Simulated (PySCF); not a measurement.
C3H3BrF2, SMILES C/C(F)=C(\F)Br. Coordinates come from a B3LYP-D3(BJ)/def2-SVP optimisation.

Q: Give the equilibrium geometry at B3LYP-D3(BJ)/def2-SVP (PySCF confirms it by a frequency run) as a Z-matrix, and its point group. (Estimate from the structure and the level; the computed values follow.)

A: point group Cs.
```
C
C 1 1.3389
F 2 1.3335 1 121.04
F 1 1.3404 2 119.00 3 180.00
C 1 1.4874 2 125.98 3 0.00
H 5 1.0970 1 110.76 2 0.00
H 5 1.1028 6 109.05 1 121.42
H 5 1.1028 6 109.05 7 117.17
Br 2 1.8789 3 114.66 1 180.00
```
Charge 0, spin multiplicity 1.
